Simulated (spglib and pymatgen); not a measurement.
**Ag₃AsS₃ in C2/c**

Space group C2/c (No. 15); a = 12.0215 Å, b = 6.3540 Å, c = 16.9784 Å, α = γ = 90.00°, β = 110.03°

| atom | site | symmetry | x | y | z |
|---|---|---|---|---|---|
| Ag | 8f | 1 | 0.1342 | 0.0323 | 0.7148 |
| Ag | 8f | 1 | 0.1403 | 0.4565 | 0.3659 |
| Ag | 8f | 1 | 0.0656 | 0.0812 | 0.4385 |
| As | 8f | 1 | 0.1460 | 0.4441 | 0.0724 |
| S | 8f | 1 | 0.1558 | 0.1944 | 0.5865 |
| S | 8f | 1 | 0.0740 | 0.3567 | 0.1748 |
| S | 8f | 1 | 0.3373 | 0.3555 | 0.1407 |

### Question
Do the factor-group analysis of the Γ-point phonons.

### Answer
Point group 2/m, 28 atoms in the primitive cell, 84 modes. Γ = 21Ag + 21Bg + 21Au + 21Bu. Acoustic: Au + 2Bu. IR active: 20Au + 19Bu. Raman active: 21Ag + 21Bg. Silent: none. (Labels as in phonopy's character tables, standard setting.)

Structure: Materials Project mp-561620, relaxed with DFT. Analysis: spglib and pymatgen, 0.01 Å.
